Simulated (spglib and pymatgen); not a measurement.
Space group P4/mmm (No. 123); a = b = 3.8337 Å, c = 8.5356 Å, α = β = γ = 90.00°

```json
[
 {"atom": "Ta", "site": "1d", "symmetry": "4/mmm", "x": "0.5000", "y": "0.5000", "z": "0.5000"},
 {"atom": "Al", "site": "1c", "symmetry": "4/mmm", "x": "0.5000", "y": "0.5000", "z": "0.0000"},
 {"atom": "Al", "site": "1b", "symmetry": "4/mmm", "x": "0.0000", "y": "0.0000", "z": "0.5000"},
 {"atom": "Al", "site": "4i", "symmetry": "2mm.", "x": "0.0000", "y": "0.5000", "z": "0.2511"},
 {"atom": "Nb", "site": "1a", "symmetry": "4/mmm", "x": "0.0000", "y": "0.0000", "z": "0.0000"}
]
```

Question: Decompose the zone-centre vibrations into irreducible representations and say which are IR or Raman active.

Answer: Point group 4/mmm, 8 atoms in the primitive cell, 24 modes. Γ = A1g + B1g + 2Eg + 5A2u + B2u + 6Eu. Acoustic: A2u + Eu. IR active: 4A2u + 5Eu. Raman active: A1g + B1g + 2Eg. Silent: B2u. (Labels as in phonopy's character tables, standard setting.)

The structure is the DFT-relaxed one (GGA, GGA+U or r2SCAN) of Materials Project entry mp-1217893. By spglib and pymatgen, symprec 0.01 Å.
